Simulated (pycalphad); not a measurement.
All values are pycalphad results on the COST 507 light-alloy database (1999) (1 atm), not direct measurements. The data set is of 1999 and partly superseded. Kinetics are ignored, which matters at the lower temperatures.

Molar enthalpy of Al-6.39Zn (at.%) in equilibrium (SER reference):

| T (K) | H (kJ/mol) | phases |
|---|---|---|
| 1100 | 34.55 | liquid |
| 1060 | 33.28 | liquid |
| 1020 | 32.01 | liquid |
| 980 | 30.74 | liquid |
| 940 | 29.47 | liquid |
| 920 | 28.84 | liquid |
| 900 | 22.99 | liquid + fcc |
| 860 | 16.55 | fcc |
| 840 | 15.91 | fcc |
| 820 | 15.29 | fcc |
| 780 | 14.05 | fcc |
| 740 | 12.84 | fcc |
| 700 | 11.66 | fcc |
| 660 | 10.50 | fcc |
| 620 | 9.35 | fcc |
| 580 | 8.23 | fcc |
| 540 | 7.12 | fcc |
| 500 | 6.03 | fcc |
| 460 | 4.80 | fcc + hcp (Zn) |
| 420 | 3.50 | fcc + hcp (Zn) |
| 380 | 2.31 | fcc + hcp (Zn) |

Cooling from 920 K to 860 K, across the freezing range, releases 12.3 kJ/mol, or 417 J/g. The slope is 32 J/(mol K) in the liquid and 32 J/(mol K) just below the solidus, where it includes any heat of precipitation. Liquidus 909 K, solidus 878 K. Changes were sought between steps of 20 K, so a narrower field can be missed.
